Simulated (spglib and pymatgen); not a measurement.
Here is the system:

```
CELL_PARAMETERS angstrom
      8.02911     0.00000     0.00000
      0.00000     8.02911     0.00000
      0.00000     0.00000     3.80319
ATOMIC_POSITIONS crystal
  Sm 0.67289 0.17289 0.50000
  Sm 0.32711 0.82711 0.50000
  Sm 0.82711 0.67289 0.50000
  Sm 0.17289 0.32711 0.50000
  In 0.00000 0.00000 0.00000
  In 0.50000 0.50000 0.00000
  Au 0.12649 0.62649 0.00000
  Au 0.87351 0.37351 0.00000
  Au 0.37351 0.12649 0.00000
  Au 0.62649 0.87351 0.00000
```

Q: Reduce this cell to its standard setting and name the space group.

A: Tetragonal, point group 4/mmm, Pearson symbol tP10; the primitive cell holds 10 atoms. Sites, in one of the equivalent choices of origin:

Space group P4/mbm (No. 127); a = 8.0291 Å, b = 8.0291 Å, c = 3.8032 Å, α = 90.00°, β = 90.00°, γ = 90.00°

| atom | site | symmetry | x | y | z |
|---|---|---|---|---|---|
| Sm | 4h | m.2m | 0.1729 | 0.3271 | 0.5000 |
| In | 2a | 4/m.. | 0.0000 | 0.0000 | 0.0000 |
| Au | 4g | m.2m | 0.3735 | 0.1265 | 0.0000 |

The structure is the DFT-relaxed one (GGA, GGA+U or r2SCAN) of Materials Project entry mp-1205925. (spglib and pymatgen; tolerance 0.01 Å.)
